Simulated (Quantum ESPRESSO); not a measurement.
BaO (P6₃/mmc) under strain

```
BaO
1.0
    3.81863     0.00000     0.00000
   -1.90932     3.30703     0.00000
    0.00000     0.00000     6.65420
Ba O
2 2
Direct
  0.33333   0.66667   0.25000
  0.66667   0.33333   0.75000
  0.00000   0.00000   0.50000
  0.00000   0.00000   0.00000
```
The geometry is a computed Materials Project entry, not a measured one. It is BaO in P6₃/mmc; whether this form has been observed was not checked. Stability against distortions was not tested.

Isotropic strain: all lattice vectors are scaled together, so the volume changes by about three times as much; fractional positions kept.

Method: field gradients by the PAW reconstruction of the field gradient on a scalar-relativistic PBE ground state (a modified build of Quantum ESPRESSO, JTH datasets), 22.5 Ha, k-mesh 7×7×4 through Γ. Values are those of the named site's first atom. Cores are frozen. Against all-electron runs on small test molecules, this scheme's |Vzz| missed by −2 to +6 % on O. Ba had no test against all-electron runs. Spin–orbit coupling is left out, a limit on Ba.

Unchanged cell: Vzz Ba (a.u.) = -1.206, Vzz O (a.u.) = -0.002.

Question: How do these values move along the path (lattice scale factor: 0.98, 0.99, 1.01, 1.02)?

Answer: 
| lattice scale factor | Vzz Ba (a.u.) | Vzz O (a.u.) |
|---|---|---|
| 0.98 | -1.368 | 0.018 |
| 0.99 | -1.283 | 0.007 |
| 1 | -1.206 | -0.002 |
| 1.01 | -1.133 | -0.010 |
| 1.02 | -1.067 | -0.018 |

As single numbers, gradients under 0.02 a.u. lie near what cutoff and mesh leave (some 0.003 a.u. in our sweeps); these rows share cutoff and mesh counts, so their differences are steadier.
